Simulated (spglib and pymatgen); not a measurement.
Given:

```xyz
20
Lattice="-2.4940 4.9551 5.8235 2.4940 -4.9551 5.8235 2.4940 4.9551 -5.8235" Properties=species:S:1:pos:R:3 pbc="T T T"
Rb     1.1830     1.2693     0.0000
Rb     1.3111     3.6858     5.8235
Rb     1.1830    -1.2693     5.8235
Rb     1.3111     6.2244     0.0000
Li     0.0000     2.3790     2.9117
Li     2.4940     2.5762     2.9117
Li     2.4940     2.5762    -2.9117
Li     0.0000     2.3790     8.7352
Li     0.0000     0.0000     2.9117
Li     0.0000     0.0000     8.7352
Ga     2.4940     0.0000     2.9117
Ga     0.0000     4.9551     2.9117
O      1.3300     1.1728     3.8352
O      1.1640     3.7824     1.9883
O      1.1640     3.7824    -1.9883
O      1.3300     1.1728     7.8117
O      1.3300    -1.1728     1.9883
O      1.1640     6.1279     3.8352
O      3.6581     1.1728     1.9883
O     -1.1640     3.7824     3.8352
```

Find the space group, the conventional cell and the occupied Wyckoff positions.

Orthorhombic, point group mmm, Pearson symbol oI40; the primitive cell holds 20 atoms. Sites, in one of the equivalent choices of origin:

Space group Ibam (No. 72); a = 4.9881 Å, b = 9.9103 Å, c = 11.6470 Å, α = 90.00°, β = 90.00°, γ = 90.00°

```tsv
atom	site	symmetry	x	y	z
Rb	8j	..m	0.2372	0.1281	0.0000
Li	8g	.2.	0.0000	0.2401	0.2500
Li	4a	222	0.0000	0.0000	0.2500
Ga	4b	222	0.0000	0.5000	0.2500
O	16k	1	0.2666	0.1183	0.3293
```

Coordinates from mp-1209478 of the Materials Project (computed, not measured). Worked out with spglib and pymatgen to 0.01 Å.
